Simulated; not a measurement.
Bond stretch in CH, doublet.

ROHF/aug-cc-pVTZ; UHF/aug-cc-pVTZ; UMP2 = MP2 on UHF/aug-cc-pVTZ, frozen core; UCCSD = CCSD on UHF/aug-cc-pVTZ, frozen core; UCCSD(T) = CCSD(T) on UHF/aug-cc-pVTZ, frozen core; CASSCF(5,5)/aug-cc-pVTZ; MRCISD+Q = FIC MRCISD+Q on CASSCF(5,5)/aug-cc-pVTZ, frozen core; NEVPT2 = SC NEVPT2 on CASSCF(5,5)/aug-cc-pVTZ, frozen core; NEVPT4(SD) = FIC NEVPT4(SD) on CASSCF(5,5)/aug-cc-pVTZ, frozen core run with an electronic-structure code; UCCSDT = CCSDT on UHF/aug-cc-pVTZ, frozen core; UCCSDT(Q) = CCSDT(Q) on UHF/aug-cc-pVTZ, frozen core; UKS-PBE = unrestricted PBE/aug-cc-pVTZ; UKS-CAM-B3LYP = unnamed code with unrestricted CAM-B3LYP/aug-cc-pVTZ; FCI = full CI/aug-cc-pVTZ, frozen core.

All curves are set to zero at 1.13 Å and compared with full CI in the same basis at 1.13, 1.16, 1.20, 1.24, 1.28, 1.37, 1.53, 1.71, 1.87, 1.99, 2.21, 2.49, 2.80, 3.03, 3.37, 3.95, 4.58 Å.

Task: Which method stays most parallel to full CI over these points, and which least?

Result: UCCSDT(Q) has the smallest spread and ROHF the largest. In order (kJ/mol): UCCSDT(Q) 0.50, UCCSDT 1.28, MRCISD+Q 3.12, NEVPT4(SD) 5.29, UCCSD(T) 10.58, NEVPT2 14.80, UCCSD 18.20, UKS-PBE 21.01, UKS-CAM-B3LYP 26.05, CASSCF(5,5) 43.76, UMP2 71.73, UHF 130.21, ROHF 142.81.

Errors against full CI at some of the points (kJ/mol):

| method | 1.37 Å | 1.71 Å | 2.21 Å | 2.80 Å | 4.58 Å |
|---|---|---|---|---|---|
| UCCSDT(Q) | 0.0 | 0.0 | -0.1 | 0.1 | -0.2 |
| UCCSDT | 0.1 | 0.3 | 0.8 | 0.9 | -0.4 |
| MRCISD+Q | 0.4 | 0.3 | -0.5 | -1.9 | -2.7 |
| NEVPT4(SD) | -0.2 | -0.9 | -2.3 | -4.3 | -5.3 |
| UCCSD(T) | -0.2 | 1.5 | 8.9 | 3.7 | -1.7 |
| NEVPT2 | -2.3 | -4.9 | -8.6 | -12.6 | -14.8 |
| UCCSD | 1.3 | 6.5 | 12.7 | 0.6 | -5.5 |
| UKS-PBE | -6.9 | -7.4 | 10.8 | 11.0 | 9.6 |
| UKS-CAM-B3LYP | 3.4 | 17.3 | 21.1 | 9.5 | 8.5 |
| CASSCF(5,5) | -6.2 | -15.7 | -29.2 | -39.4 | -43.8 |
| UMP2 | 8.1 | 43.0 | 11.3 | -20.5 | -28.8 |
| UHF | 18.3 | 28.0 | -45.4 | -87.7 | -99.1 |
| ROHF | 15.5 | 48.1 | 122.6 | 125.7 | 113.3 |

The unrestricted determinant behind UHF, UMP2, UCCSD, UCCSD(T), UCCSDT, UCCSDT(Q) is spin-contaminated at 0.90 to 4.58 Å (<S²> up to 1.8, against 0.75 for a pure doublet). The unrestricted determinant behind UKS-PBE is spin-contaminated at 0.90 to 1.07, 2.21 to 4.58 Å (<S²> up to 1.8, against 0.75 for a pure doublet). The unrestricted determinant behind UKS-CAM-B3LYP is spin-contaminated at 1.87 to 4.58 Å (<S²> up to 1.8, against 0.75 for a pure doublet).
